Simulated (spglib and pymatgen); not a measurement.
```
ZrCoF6
1.0
    2.80394     1.61886     4.61848
   -2.80394     1.61886     4.61848
    0.00000    -3.23772     4.61848
Zr Co F
1 1 6
Direct
  0.50000   0.50000   0.50000
  0.00000   0.00000   0.00000
  0.25210   0.68900   0.81055
  0.74790   0.31100   0.18945
  0.81055   0.25210   0.68900
  0.18945   0.74790   0.31100
  0.68900   0.81055   0.25210
  0.31100   0.18945   0.74790
```

Problem. Give the reciprocal lattice vectors (with 2π) and the volume of the Brillouin zone.

Solution. rows in 1/Å:
```
 1.1204   0.6469   0.4535
-1.1204   0.6469   0.4535
 0.0000  -1.2937   0.4535
```

Zone volume 1.972 Å⁻³.

Problem. How many irreducible k-points remain of a Γ-centred 10×10×10 mesh, with time reversal?

Solution. 172 of 1000.

Problem. Give a standard band path and its points in this reciprocal basis.

Solution. Several could match; the one computed here: the path of Hinuma et al. (seekpath, lattice type hR1): Γ–T, T–H_2, H_0–L, L–Γ, Γ–S_0, S_2–F, F–Γ.

```json
[
 {"point": "Γ", "k1": "0.0000", "k2": "0.0000", "k3": "0.0000"},
 {"point": "T", "k1": "0.5000", "k2": "0.5000", "k3": "0.5000"},
 {"point": "H_2", "k1": "0.7514", "k2": "0.2486", "k3": "0.5000"},
 {"point": "H_0", "k1": "0.5000", "k2": "-0.2486", "k3": "0.2486"},
 {"point": "L", "k1": "0.5000", "k2": "0.0000", "k3": "0.0000"},
 {"point": "S_0", "k1": "0.3743", "k2": "-0.3743", "k3": "0.0000"},
 {"point": "S_2", "k1": "0.6257", "k2": "0.0000", "k3": "0.3743"},
 {"point": "F", "k1": "0.5000", "k2": "0.0000", "k3": "0.5000"}
]
```

The structure is the DFT-relaxed one (GGA, GGA+U or r2SCAN) of Materials Project entry mp-556360. Worked out with spglib and pymatgen to 0.01 Å.
